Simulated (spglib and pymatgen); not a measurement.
**Nd$_{3}$Ho in Pm-3m**

Space group Pm-3m (No. 221); a = b = c = 5.1524 Å, α = β = γ = 90.00°

```tsv
atom	site	symmetry	x	y	z
Nd	3c	4/mm.m	0.0000	0.5000	0.5000
Ho	1a	m-3m	0.0000	0.0000	0.0000
```

The cell is strained by -2 % along [010]; perpendicular directions and fractional coordinates are kept.

### Question
Which space group has the crystal after this change?

### Answer
Tetragonal, point group 4/mmm (order 16, from 48), Pearson symbol tP4. (No energy is implied.) Sites in one of the equivalent settings:

Space group P4/mmm (No. 123); a = b = 5.152 Å, c = 5.049 Å, α = β = γ = 90.00°

```json
[
 {"atom": "Nd", "site": "2e", "symmetry": "mmm.", "x": "0.0000", "y": "0.5000", "z": "0.5000"},
 {"atom": "Nd", "site": "1c", "symmetry": "4/mmm", "x": "0.5000", "y": "0.5000", "z": "0.0000"},
 {"atom": "Ho", "site": "1a", "symmetry": "4/mmm", "x": "0.0000", "y": "0.0000", "z": "0.0000"}
]
```

The structure is the DFT-relaxed one (GGA, GGA+U or r2SCAN) of Materials Project entry mp-976420. (spglib and pymatgen; tolerance 0.01 Å.)
